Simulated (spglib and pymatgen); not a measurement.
```
CELL_PARAMETERS angstrom
     -2.09275     2.67198     6.72504
      2.09275    -2.67198     6.72504
      2.09275     2.67198    -6.72504
ATOMIC_POSITIONS crystal
  Dy 0.83345 0.33345 0.50000
  Dy 0.16655 0.66655 0.50000
  Te 0.00000 0.00000 0.00000
  S  0.70352 0.70352 0.00000
  S  0.29648 0.29648 0.00000
```

Problem. Give it as an XYZ file.

Solution. 
```xyz
5
Lattice="-2.0928 2.6720 6.7250 2.0928 -2.6720 6.7250 2.0928 2.6720 -6.7250" Properties=species:S:1:pos:R:3 pbc="T T T"
Dy     0.0000     2.6720     4.4849
Dy     2.0928     0.0000     2.2401
Te     0.0000     0.0000     0.0000
S      0.0000     0.0000     9.4624
S      0.0000     0.0000     3.9877
```

Structure: Materials Project mp-1225289, relaxed with DFT. (spglib and pymatgen; tolerance 0.01 Å.)
